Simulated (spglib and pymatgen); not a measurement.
Nb₄Ag₂O₁₁: trigonal, a = 6.2862 Å, b = 6.2862 Å, c = 38.0386 Å, α = 90.00°, β = 90.00°, γ = 120.00°.

### Question
Compute d for (112) and (2 2 -1) and their interplanar angle.

### Answer
d(112) = 3.101 Å, d(2 2 -1) = 1.570 Å, angle between normals 11.7°; both lie in the zone [-1 1 0].

### Question
Compute d for (3 3 -1) and (0 -1 3) and their interplanar angle.

### Answer
d(3 3 -1) = 1.047 Å, d(0 -1 3) = 5.002 Å, angle between normals 143.7°; both lie in the zone [8 -9 -3].

### Question
Compute d for (310) and (320) and their interplanar angle.

### Answer
d(310) = 1.510 Å, d(320) = 1.249 Å, angle between normals 9.5°; both lie in the zone [001].

Structure: Materials Project mp-1199011, relaxed with DFT. Analysis: spglib and pymatgen, 0.01 Å.
